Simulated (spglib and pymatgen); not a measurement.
## SrMgH4: one structure

Space group Cmc2₁ (No. 36); a = 3.9579 Å, b = 13.4756 Å, c = 5.5762 Å, α = 90.00°, β = 90.00°, γ = 90.00°

| atom | site | symmetry | x | y | z |
|---|---|---|---|---|---|
| Sr | 4a | m.. | 0.0000 | 0.1511 | 0.7454 |
| Mg | 4a | m.. | 0.0000 | 0.5850 | 0.2914 |
| H | 4a | m.. | 0.0000 | 0.6660 | 0.0147 |
| H | 4a | m.. | 0.0000 | 0.7005 | 0.4917 |
| H | 4a | m.. | 0.0000 | 0.0740 | 0.3224 |
| H | 4a | m.. | 0.0000 | 0.4614 | 0.1335 |

**Question.** Which reflections appear in the electron diffraction pattern down [001]?

**Answer.** one of each Friedel pair, out to 0.59 1/Å (kinematic intensities, thin crystal, no double diffraction; above 0.5 % of the strongest):

```json
[
 {"hkl": "020", "g (1/Å)": "0.148", "d (Å)": "6.738", "I (%)": "3.0"},
 {"hkl": "110", "g (1/Å)": "0.263", "d (Å)": "3.798", "I (%)": "2.9"},
 {"hkl": "1 -1 0", "g (1/Å)": "0.263", "d (Å)": "3.798", "I (%)": "2.9"},
 {"hkl": "040", "g (1/Å)": "0.297", "d (Å)": "3.369", "I (%)": "100"},
 {"hkl": "130", "g (1/Å)": "0.337", "d (Å)": "2.970", "I (%)": "58"},
 {"hkl": "1 -3 0", "g (1/Å)": "0.337", "d (Å)": "2.970", "I (%)": "58"},
 {"hkl": "060", "g (1/Å)": "0.445", "d (Å)": "2.246", "I (%)": "10.0"},
 {"hkl": "150", "g (1/Å)": "0.449", "d (Å)": "2.228", "I (%)": "2.3"},
 {"hkl": "1 -5 0", "g (1/Å)": "0.449", "d (Å)": "2.228", "I (%)": "2.3"},
 {"hkl": "200", "g (1/Å)": "0.505", "d (Å)": "1.979", "I (%)": "98"},
 {"hkl": "220", "g (1/Å)": "0.527", "d (Å)": "1.899", "I (%)": "0.5"},
 {"hkl": "2 -2 0", "g (1/Å)": "0.527", "d (Å)": "1.899", "I (%)": "0.5"},
 {"hkl": "170", "g (1/Å)": "0.578", "d (Å)": "1.731", "I (%)": "41"},
 {"hkl": "1 -7 0", "g (1/Å)": "0.578", "d (Å)": "1.731", "I (%)": "41"},
 {"hkl": "240", "g (1/Å)": "0.586", "d (Å)": "1.706", "I (%)": "26"},
 {"hkl": "2 -4 0", "g (1/Å)": "0.586", "d (Å)": "1.706", "I (%)": "26"}
]
```

The structure is the DFT-relaxed one (GGA, GGA+U or r2SCAN) of Materials Project entry mp-643009. Analysis: spglib and pymatgen, 0.01 Å.
